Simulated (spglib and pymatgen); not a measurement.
Total pair distribution g(r) of the ideal crystal, all pairs weighted alike, broadened by a Gaussian of σ = 0.08 Å:

(r (Å), g(r)): (1.5, 0.00); (1.6, 0.04); (1.7, 0.67); (1.8, 2.41); (1.9, 2.31); (2.0, 1.18); (2.1, 0.47); (2.2, 0.06); (2.3, 0.00); (2.4, 0.01); (2.5, 0.12); (2.6, 0.66); (2.7, 1.60); (2.8, 2.18); (2.9, 1.73); (3.0, 1.51); (3.1, 1.21); (3.2, 0.90); (3.3, 1.04); (3.4, 0.92); (3.5, 0.75); (3.6, 0.61); (3.7, 0.43); (3.8, 0.59); (3.9, 0.93); (4.0, 1.12); (4.1, 1.20); (4.2, 1.28); (4.3, 1.18); (4.4, 1.10); (4.5, 1.15); (4.6, 1.22); (4.7, 1.18); (4.8, 0.97); (4.9, 0.90); (5.0, 0.79); (5.1, 0.84); (5.2, 0.98); (5.3, 0.96); (5.4, 0.99); (5.5, 0.93); (5.6, 0.94); (5.7, 0.91); (5.8, 0.85); (5.9, 1.10); (6.0, 1.50)

### Question
To which candidate does the pair distribution belong?
A) BaTb2PdO5, P4/mbm (No. 127), a = b = 6.6117 Å, c = 5.9317 Å, α = β = γ = 90.00°
B) BaH2I2O7, C2/c (No. 15), a = 13.5022 Å, b = 8.2211 Å, c = 9.1511 Å, α = γ = 90.00°, β = 131.61°
C) BaPd(IO3)4, P1 (No. 1), a = 6.0196 Å, b = 7.5158 Å, c = 8.1809 Å, α = 105.45°, β = 94.58°, γ = 112.86°

### Answer
C, BaPd(IO3)4, P1 (No. 1), a = 6.0196 Å, b = 7.5158 Å, c = 8.1809 Å, α = 105.45°, β = 94.58°, γ = 112.86°

Other candidates: BaTb2PdO5, DFT-relaxed, Materials Project mp-9760; BaH2I2O7, DFT-relaxed, Materials Project mp-24510.

Structure: Materials Project mp-1106270, relaxed with DFT. Worked out with spglib and pymatgen to 0.01 Å.
